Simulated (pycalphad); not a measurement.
All values are pycalphad results on the COST 507 light-alloy database (1999) (1 atm), not direct measurements. These are 1990s assessments: newer ones move some temperatures and phases. Amounts are mole fractions of atoms.

Q: Give the equilibrium state of Ta-0.64Ti (at.%) at 3275 K.

A: bcc, fraction 0.551, with 0.37 Ti at.%; liquid, fraction 0.449, with 0.97 Ti at.%.
